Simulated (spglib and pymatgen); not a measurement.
TmCuPbS3: orthorhombic, a = 3.9216 Å, b = 13.1361 Å, c = 10.1393 Å, α = 90.00°, β = 90.00°, γ = 90.00°.

### Question
Give the spacings of the planes (233) and (210) and the angle between them.

### Answer
d(233) = 1.582 Å, d(210) = 1.939 Å, angle between normals 31.7°; both lie in the zone [-3 6 -4].

### Question
Compute d for (130) and (231) and their interplanar angle.

### Answer
d(130) = 2.921 Å, d(231) = 1.762 Å, angle between normals 20.3°; both lie in the zone [3 -1 -3].

### Question
Give the spacings of the planes (-1 1 0) and (232) and the angle between them.

### Answer
d(-1 1 0) = 3.758 Å, d(232) = 1.688 Å, angle between normals 135.6°; both lie in the zone [2 2 -5].

Coordinates from mp-1216911 of the Materials Project (computed, not measured). Analysis: spglib and pymatgen, 0.01 Å.
